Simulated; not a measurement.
```cif
data_MgSe
_chemical_formula_sum 'Mg1 Se1'
_space_group_name_H-M_alt 'Pm-3m'
_space_group_IT_number 221
_space_group_name_Hall '-P 4 2 3'
_cell_length_a 3.43298
_cell_length_b 3.43298
_cell_length_c 3.43298
_cell_angle_alpha 90.000
_cell_angle_beta 90.000
_cell_angle_gamma 90.000
loop_
_atom_site_label
_atom_site_type_symbol
_atom_site_symmetry_multiplicity
_atom_site_Wyckoff_symbol
_atom_site_fract_x
_atom_site_fract_y
_atom_site_fract_z
_atom_site_occupancy
Mg1 Mg 1 a 0.00000 0.00000 0.00000 1
Se1 Se 1 b 0.50000 0.50000 0.50000 1
```

With the formal charges Mg +2, Se -2, give the electrostatic site potentials and the Ewald energy per formula unit.

Ewald energy -34.15 eV per MgSe (-3295 kJ/mol). Potentials: Mg (1a) -17.07 V, Se (1b) 17.07 V (zero of potential: the cell average). This is the point-charge term alone, without repulsion, polarisation or covalency.

Cell and atoms are relaxed ones (r2SCAN, not spin-polarised, no dispersion term). This is a model phase: the elements were set into a structure type, and it need not exist. Worked out with spglib and pymatgen to 0.01 Å.
